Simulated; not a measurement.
# 2H-HfCl2 bilayer (2H stacking) in a perpendicular field, part 3 of 3

What dipole does a perpendicular field induce in the 2H-HfCl2 bilayer (2H stacking), and does the gap follow? A positive field points along +c.

Plane-wave DFT, PBE-D3(BJ), built-in PAW.

So far, gap along the path (eV): step 3 (atoms held, field 0, start network) 0.843; step 4 (field 0.1 V/Å) 0.758; step 5 (field -0.1 V/Å) 0.758; step 6 (field 0.2 V/Å) 0.622.

## (7) Single point, field 0.3 V/Å

Input file input.yaml:

```yaml
crystal:
  lattice:
    - [3.3164561674, 0.0, 0.0]
    - [-1.6582280837, 2.8721352915, 0.0]
    - [0.0, 0.0, 27.9967962517]
  atoms:
    - { symbol: Cl, position: [0.3333333333, 0.6666666667, 0.3214653534] }
    - { symbol: Hf, position: [0.0, 0.0, 0.383451686] }
    - { symbol: Cl, position: [0.3333333333, 0.6666666667, 0.4452672531] }
    - { symbol: Cl, position: [0.0, 0.0, 0.5547327469] }
    - { symbol: Hf, position: [0.3333333333, 0.6666666667, 0.616548314] }
    - { symbol: Cl, position: [0.0, 0.0, 0.6785346466] }
kpoints:
  mp_grid: { grid: [18, 18, 1] }
  band_path:
    path: [[0, 0, 0], [0.5, 0, 0], [0.33333333, 0.33333333, 0], [0, 0, 0]]
    npoints: 16
hamiltonian:
  xc: pbe
  dispersion: d3bj
scf:
  occupations: { method: fermi_dirac, width: 0.02585 }
  convergence: { dr2_threshold: 1.0e-10 }
efield:
  axis: 3
  dipole_correction: true
  ramp_position: 0.9517
  ramp_width: 0.0966
  amplitude: 0.3
output:
  write_potential: true
  write_density: true
  volumetric_format: npy
```

The run is started by

```sh
dft run input.yaml --threads 2 --pin off --max-ram 3072MiB --backend cpu --events-out ev --progress --plain --runs-dir out
```

Numbers of over 12 decimals in the logs are rounded to 6 here.

The program printed:

```text
[...]
Crystal: 6 atoms, lattice volume = 266.678 Å³
Basis set: ecut = 420 eV, 5277 PW (Γ)
Bands: 48, of which v1, the nominal top of the filled ones, is band 40 counted from 1 (39 counted from 0)
Symmetry: 6 space group operations
k-points: 37 of 324 (time reversal used)
[...]
k-point 0: bands = [... 36 lower, -0.4818, -0.4818, 2.4984, 3.0798, 4.7740, 4.7740, 5.2620, 5.2620, ... 4 higher]
  k-point 1: bands = [... 36 lower, -0.5718, -0.5197, 2.5173, 3.0824, 4.7023, 4.8207, 5.1898, 5.3087, ... 4 higher]
  k-point 2: bands = [... 36 lower, -0.7967, -0.6183, 2.5527, 3.0774, 4.5567, 4.9647, 5.0556, 5.4528, ... 4 higher]
  k-point 36: bands = [... 36 lower, -2.0736, -1.7175, 3.4089, 3.8963, 5.7309, 6.0743, 6.3455, 6.3826, ... 4 higher]
[key lines of the parts left out:]
SCF converged after 13 iterations
Free energy (F): -35771.315489 eV
Fermi energy:    4.115714 eV
Dipole field:    D = 0.105395 V/Å  (p = 0.155327 e·Å, saw-weighted, corrected)
```

The job ended after 83 s (2 threads of Arm Neoverse N1, shared host; peak memory 0.77 GiB; 2.7 min of CPU time).

The dipole is 0.155 e·Å, and the gap 0.472 eV.

## (8) Response, atoms held

This step: plane-wave DFT, PBE-D3(BJ), built-in PAW; response to a field along the normal, atoms held.

The dipoles give the slope, and the difference of two potentials shows where the field is screened.

Numbers from this step:

| Quantity | Value |
| --- | --- |
| equivalent conductor thickness p/(ε₀AE) | 9.820 Å |
| distance between the outer atoms | 9.997 Å |

The dipole of the cell by applied field:

| applied field (V/Å) | dipole of the cell (e·Å) |
| --- | --- |
| -0.100 | -0.0517 |
| 0.000 | 0 |
| 0.100 | 0.0517 |
| 0.200 | 0.103 |
| 0.300 | 0.155 |

Local field over the applied field, running mean. From the potentials at -0.1 and 0.1 V/Å; running mean over 2.8 Å. Local field over applied field against z:

z (Å), local field over applied field and a bar from the least value:
```
      4.5      0.999 ##############################
      5.0      0.997 ##############################
      5.5      0.991 ##############################
      6.0      0.974 #############################
      6.5      0.931 ############################
      7.0      0.840 #########################
      7.5      0.702 ####################
      8.0      0.545 ###############
      8.5      0.394 #########
      9.0      0.266 #####
      9.5      0.168 ##
     10.0      0.125 
     10.5      0.118 
     11.0      0.118 
     11.5      0.123 
     12.0      0.165 ##
     12.5      0.252 #####
     13.0      0.344 ########
     13.5      0.410 ##########
     14.0      0.433 ###########
     14.5      0.410 ##########
     15.0      0.344 ########
     15.5      0.252 #####
     16.0      0.164 ##
     16.5      0.123 
     17.0      0.118 
     17.5      0.118 
     18.0      0.126 
     18.5      0.168 ##
     19.0      0.267 #####
     19.5      0.395 #########
     20.0      0.546 ###############
     20.5      0.703 ####################
     21.0      0.841 #########################
     21.5      0.932 ############################
     22.0      0.974 #############################
     22.5      0.991 ##############################
     23.0      0.997 ##############################
     23.5      0.999 ##############################
```

Electrons, planar mean, per unit field. Induced electron density against z:

z (Å), induced electron density (e/Å³ per V/Å) and a bar from the least value:
```
      4.5    0.00000 ###############
      5.0    0.00001 ###############
      5.5    0.00003 ###############
      6.0    0.00010 ###############
      6.5    0.00027 ################
      7.0    0.00072 ##################
      7.5    0.00185 #######################
      8.0    0.00348 ##############################
      8.5    0.00263 ##########################
      9.0    0.00108 ####################
      9.5   -0.00040 #############
     10.0   -0.00040 #############
     10.5    0.00065 ##################
     11.0   -0.00052 #############
     11.5    0.00045 #################
     12.0    0.00026 ################
     12.5   -0.00112 ##########
     13.0   -0.00263 ####
     13.5   -0.00257 ####
     14.0    0.00001 ###############
     14.5    0.00258 ##########################
     15.0    0.00262 ##########################
     15.5    0.00111 ####################
     16.0   -0.00027 ##############
     16.5   -0.00043 #############
     17.0    0.00051 #################
     17.5   -0.00066 ############
     18.0    0.00041 #################
     18.5    0.00039 #################
     19.0   -0.00109 ##########
     19.5   -0.00264 ####
     20.0   -0.00347 
     20.5   -0.00184 #######
     21.0   -0.00072 ############
     21.5   -0.00026 ##############
     22.0   -0.00009 ###############
     22.5   -0.00003 ###############
     23.0   -0.00001 ###############
     23.5    0.00000 ###############
```

The smaller of the gaps on the path and on the k-mesh, counted as 0 under 0.03 eV. The gap by applied field:

| applied field (V/Å) | gap (eV) |
| --- | --- |
| -0.100 | 0.758 |
| 0.000 | 0.844 |
| 0.100 | 0.758 |
| 0.200 | 0.622 |
| 0.300 | 0.472 |

By hand: between -0.1 and 0.1 V/Å the dipole changes by 0.1034 e·Å, a slope of 0.5169 e·Å²/V. A perfect conductor of thickness t has p = ε₀AEt, so t = 180.95 × 0.5169 / 9.525 = 9.82 Å (e/ε₀ = 180.95 V·Å, A in Å²).

The induced dipole is that of a conductor 9.82 Å thick.

## (9) Results

```
gap without field                          : 0.843 eV
ionisation energy, upper face              : 3.68 eV
electron affinity, upper face              : 2.84 eV
equivalent conductor thickness, atoms held : 9.82 Å
```

In words: The induced dipole equals that of a perfect conductor 9.82 Å thick, while the outer atoms lie 10.00 Å apart; an out-of-plane ε follows only once a thickness t is chosen, by 1 − 1/ε = 9.82 Å / t. The gap goes from 0.84 eV to 0.47 eV at 0.3 V/Å. With the field reversed the gap is 0.76 eV at -0.1 V/Å. Semilocal functionals give gaps that are too small, and excitons are not included. Spin-orbit coupling is left out, which matters for the bands of elements this heavy.

[Logs are printed without paths, hosts, clocks, repeated set-up lines and the standing remarks that a program may print on its own settings, such as how far it seeks lower states.]

[Hosts, paths, dates, database ids (printed as entryN), source tags and the programs' standing remarks are cut or masked in the printed files.]

[Maps of the electrostatic potential energy from the program leave out the sawtooth potential of an applied field or a dipole correction, so their vacuum need not be flat; planar profiles and work functions include it.]
